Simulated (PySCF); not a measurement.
Gas-phase reaction: 2 GeHCl3 ⇌ GeH2Cl2 + GeCl4

Computed with PySCF (xtb for GFN2) and rigid-rotor harmonic-oscillator thermochemistry at 1 bar. † marks an energy on the PBE0/def2-TZVP geometry and frequencies; other levels use their own. CCSD(T) freezes the core. 6-31G* has spherical d functions here. All species are closed-shell singlets. B3LYP is the form with VWN-RPA correlation. Ge: all electrons, no relativistic terms. CCSD(T) isn't extrapolated to the basis-set limit; its ΔH°(298 K) is 5.8 kJ in def2-SVP and 7.0 kJ in def2-TZVPP. The harmonic model lacks anharmonicity and excited electronic states, which grow with temperature; levels with a mode under 35 cm⁻¹ are left out.

ΔH° and ΔS° at 298 K: B3LYP/6-31G* 10 kJ, -9 J/K; B3LYP/def2-TZVP† 10 kJ, -9 J/K; CCSD(T)/def2-TZVPP† 7 kJ, -9 J/K; GFN2-xTB 12 kJ, -8 J/K; PBE/def2-SVP 9 kJ, -9 J/K.

Q: With the heat capacities included, give log10 K (1 bar) at 600, 1000, 1200, 1600, 2500 K from B3LYP/6-31G*, B3LYP/def2-TZVP†, CCSD(T)/def2-TZVPP†, GFN2-xTB, PBE/def2-SVP.

A: 
```tsv
T (K)	B3LYP/6-31G*	B3LYP/def2-TZVP†	CCSD(T)/def2-TZVPP†	GFN2-xTB	PBE/def2-SVP
600	-1.3	-1.3	-1.1	-1.4	-1.2
1000	-1.0	-1.0	-0.8	-1.0	-0.9
1200	-0.9	-0.9	-0.8	-0.9	-0.9
1600	-0.8	-0.8	-0.7	-0.8	-0.8
2500	-0.7	-0.7	-0.6	-0.7	-0.7
```
